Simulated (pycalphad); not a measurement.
Source of the numbers: pycalphad with the COST 507 light-alloy database (1999); pressure 1 atm. The data set is of 1999 and partly superseded. Diffusion is slow at the low end, where real alloys seldom reach equilibrium.

Molar enthalpy of Ti-4.461Ta (wt.%) in equilibrium (SER reference):

| T (K) | H (kJ/mol) | phases |
|---|---|---|
| 2850 | 112.15 | liquid |
| 2730 | 106.60 | liquid |
| 2610 | 101.05 | liquid |
| 2490 | 95.51 | liquid |
| 2370 | 89.96 | liquid |
| 2250 | 84.42 | liquid |
| 2130 | 78.88 | liquid |
| 2010 | 73.34 | liquid |
| 1970 | 71.49 | liquid |
| 1930 | 55.46 | bcc |
| 1890 | 53.97 | bcc |
| 1770 | 49.64 | bcc |
| 1650 | 45.52 | bcc |
| 1530 | 41.57 | bcc |
| 1410 | 37.78 | bcc |
| 1290 | 34.12 | bcc |
| 1170 | 30.56 | bcc |
| 1050 | 22.52 | hcp |
| 930 | 18.60 | hcp |
| 810 | 14.81 | hcp |
| 690 | 11.15 | hcp |
| 570 | 7.58 | hcp + bcc |

Cooling from 1970 K to 1930 K, across the freezing range, releases 16.0 kJ/mol, or 324 J/g. The slope is 46 J/(mol K) in the liquid and 37 J/(mol K) just below the solidus, where it includes any heat of precipitation. Liquidus 1957 K, solidus 1951 K. Changes were sought between steps of 40 K, so a narrower field can be missed.
